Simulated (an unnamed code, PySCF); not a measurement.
Gas-phase reaction (SMILES): CO[Si](O)(OC)OC [hydroxy(trimethoxy)silane] + F (HF) -> CO[Si](F)(OC)OC [fluoro(trimethoxy)silane] + O (H2O); hydrogen fluoride cleaves one Si-O bond, a model of a ligand-exchange step.

Each molecule is optimised on its own at B3LYP-D3(BJ)/def2-TZVP (unnamed code), one conformer each, not searched for the lowest. Valence correlation only, unless marked. No spin-orbit coupling. Non-relativistic. Basis-set limits of correlation are two-point, X^-3; Hartree-Fock from the larger set. The bracket is a focal-point correction in the basis named. Thermal terms are rigid-rotor harmonic-oscillator values from B3LYP-D3(BJ) frequencies (unnamed code or PySCF) at 298.15 K and 1 atm. 1 Eh = 627.5095 kcal/mol.

| species | E, RI-MP2/CBS(aug-cc-pV(T+d)Z,aug-cc-pV(Q+d)Z)+[CCSD(T)-MP2]/aug-cc-pV(T+d)Z (unnamed code) (Eh) | E, wB97M-V/def2-TZVPD (unnamed code) (Eh) | H - E (Eh) |
|---|---|---|---|
| CO[Si](O)(OC)OC | -710.12530 | -710.92407 | 0.15598 |
| F (HF) | -100.39388 | -100.46200 | 0.01259 |
| CO[Si](F)(OC)OC | -734.15681 | -734.96795 | 0.14425 |
| O (H2O) | -76.37791 | -76.43347 | 0.02495 |

### Question
Work out ΔE and ΔH at 298.15 K at the first level, then ΔH at the second.

### Answer

1. ΔE = [(-734.15681) + (-76.37791)] - [(-710.12530) + (-100.39388)] = -0.01554 Eh = -9.8 kcal/mol at RI-MP2/CBS(aug-cc-pV(T+d)Z,aug-cc-pV(Q+d)Z)+[CCSD(T)-MP2]/aug-cc-pV(T+d)Z.
2. The terms H - E add up to 0.00063 Eh, so ΔH = (-0.01554 + (0.00063))×627.5095 = -9.4 kcal/mol.
3. At wB97M-V/def2-TZVPD the same steps give ΔE = -9.6 and ΔH = -9.2 kcal/mol, a shift of +0.2 from the first level.
4. These values are not checked against measurement here, since the tables used lack a sound gas-phase enthalpy of formation for at least one species.
